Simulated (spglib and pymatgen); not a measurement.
Space group P-6 (No. 174); a = 10.6844 Å, b = 10.6844 Å, c = 4.1829 Å, α = 90.00°, β = 90.00°, γ = 120.00°

```tsv
atom	site	symmetry	x	y	z
Ba	3k	m..	0.2197	0.2649	0.5000
Ba	3j	m..	0.4434	0.0763	0.0000
Ba	1c	-6..	0.3333	0.6667	0.0000
Cl	1f	-6..	0.6667	0.3333	0.5000
Cl	1a	-6..	0.0000	0.0000	0.0000
F	3k	m..	0.2837	0.0537	0.5000
F	3k	m..	0.1178	0.5686	0.5000
F	3j	m..	0.3957	0.2983	0.0000
F	3j	m..	0.1775	0.3896	0.0000
```

All Ba atoms are moved by 0.15 Å along [001], the rest is kept.

Question: What space group results, and how do the sites split?

Answer: Trigonal, point group 3 (order 3, from 6), Pearson symbol hP21. Geometry alone; nothing is said of energy. Sites in one of the equivalent settings:

Space group P3 (No. 143); a = b = 10.684 Å, c = 4.183 Å, α = β = 90.00°, γ = 120.00°

```csv
atom,site,symmetry,x,y,z
Ba,3d,1,0.2197,0.2649,0.5359
Ba,3d,1,0.4434,0.0763,0.0359
Ba,1b,3..,0.3333,0.6667,0.0359
Cl,1c,3..,0.6667,0.3333,0.5000
Cl,1a,3..,0.0000,0.0000,0.0000
F,3d,1,0.2837,0.0537,0.5000
F,3d,1,0.1178,0.5686,0.5000
F,3d,1,0.3957,0.2983,0.0000
F,3d,1,0.1775,0.3896,0.0000
```

Coordinates from mp-23547 of the Materials Project (computed, not measured). (spglib and pymatgen; tolerance 0.01 Å.)
